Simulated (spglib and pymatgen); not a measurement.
Space group Ima2 (No. 46); a = 6.941 Å, b = 10.747 Å, c = 6.259 Å, α = β = γ = 90.00°

```
atom  site  symmetry       x       y       z
----  ----  --------  ------  ------  ------
Ti      4b       m..  0.2500  0.5034  0.4161
Ti      4b       m..  0.7500  0.2264  0.2649
Ti      4b       m..  0.2500  0.1959  0.2994
Fe      4a       ..2  0.0000  0.0000  0.2513
Fe      8c         1  0.0337  0.3766  0.1211
Si      4b       m..  0.2500  0.5302  0.0071
Si      8c         1  0.0084  0.3325  0.4951
```

What layers does a cut along (100) meet, and what is the surface unit cell?

Surface mesh 6.259 Å × 10.747 Å, angle 90.0°, area 67.27 Å². The stacking repeats (up to a lateral shift) every 3.470 Å. Layers (atoms within 0.1 Å grouped), per mesh:

```tsv
layer	height (Å)	atoms	gap to next (Å)
1	0.00	Fe2	0.23
2	0.23	Si4 Fe2	0.23
3	0.47	Fe2	1.50
4	1.97	Si2 Ti6	1.50
```

Structure: Materials Project mp-8648, relaxed with DFT. (spglib and pymatgen; tolerance 0.01 Å.)
